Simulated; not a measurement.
composition Al13Cu3, cell Al52Cu12, held well above this temperature first [in the run: it was liquid; mean temperature 930 K (target 890 K); density 3.31 g/cm³; one k-point, which a denser mesh shifts by 0.1 GPa in pressure and 0.07 eV/Å in forces]. The atoms began on random sites, so units and networks may differ from a laboratory melt's.

Task: Sketch as numbers the mass-weighted velocity spectrum (vibrational or phonon density of states, unit area over THz) that the program with PBEsol gives.

Result: 
```csv
f (THz),total,Al,Cu
0.3,0.039,0.025,0.014
0.9,0.065,0.042,0.023
1.6,0.090,0.058,0.032
2.3,0.10,0.066,0.036
3.0,0.11,0.079,0.035
3.7,0.12,0.086,0.032
4.4,0.11,0.089,0.025
5.1,0.11,0.089,0.016
5.7,0.099,0.085,0.013
6.4,0.097,0.087,0.010
7.1,0.098,0.089,0.009
7.8,0.096,0.089,0.007
8.5,0.081,0.075,0.005
9.2,0.073,0.070,0.004
9.9,0.055,0.053,0.002
10.5,0.040,0.038,0.002
11.2,0.027,0.025,0.001
11.9,0.015,0.014,0.001
12.6,0.009,0.008,0.001
13.3,0.006,0.006,0.000
14.0,0.005,0.005,0.000
14.7,0.003,0.003,0.000
15.4,0.002,0.002,0.000
16.0,0.002,0.002,0.000
16.7,0.001,0.001,0.000
```
Each row is the mean over a bin 0.7 THz wide; the run resolves 0.5 THz.
